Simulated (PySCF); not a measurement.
Gas-phase reaction: AlH₂Cl + Cl₂ = AlCl₃ + H₂

Method: PySCF energies plus ideal-gas RRHO corrections (1 bar). † marks an energy on the PBE0/def2-TZVP geometry and frequencies; other levels use their own. MP2 and CCSD(T) freeze the core. All species are closed-shell singlets. B3LYP is the form with VWN-RPA correlation. AlH₂Cl: computed as isolated molecules; such fragments, hydroxides, amides, oligomers or adducts are transient or little studied in the gas. MP2 isn't extrapolated to the basis-set limit; its ΔH°(298 K) is -505.7 kJ in def2-SVP and -494.7 kJ in def2-TZVPP. CCSD(T) isn't extrapolated to the basis-set limit; its ΔH°(298 K) is -480.8 kJ in def2-SVP and -471.0 kJ in def2-TZVPP. The harmonic model lacks anharmonicity and excited electronic states, which grow with temperature; levels with a mode under 35 cm⁻¹ are left out.

ΔH° and ΔS° at 298 K: B3LYP/def2-TZVP† -448 kJ, -32 J/K; CCSD(T)/def2-SVP† -481 kJ, -32 J/K; CCSD(T)/def2-TZVPP† -471 kJ, -32 J/K; M06-2X/def2-TZVP† -478 kJ, -32 J/K; MP2/def2-SVP† -506 kJ, -32 J/K; PBE/def2-SVP -456 kJ, -32 J/K.

**Question.** With the heat capacities included, give log10 K (1 bar) at 600, 1200, 1400, 1800, 2500 K from B3LYP/def2-TZVP†, CCSD(T)/def2-SVP†, CCSD(T)/def2-TZVPP†, M06-2X/def2-TZVP†, MP2/def2-SVP†, PBE/def2-SVP.

**Answer.** 
```csv
T (K),B3LYP/def2-TZVP†,CCSD(T)/def2-SVP†,CCSD(T)/def2-TZVPP†,M06-2X/def2-TZVP†,MP2/def2-SVP†,PBE/def2-SVP
600,37.5,40.3,39.5,40.1,42.5,38.1
1200,18.2,19.6,19.2,19.5,20.7,18.5
1400,15.4,16.6,16.3,16.5,17.6,15.7
1800,11.7,12.7,12.4,12.6,13.4,11.9
2500,8.1,8.8,8.6,8.8,9.3,8.2
```
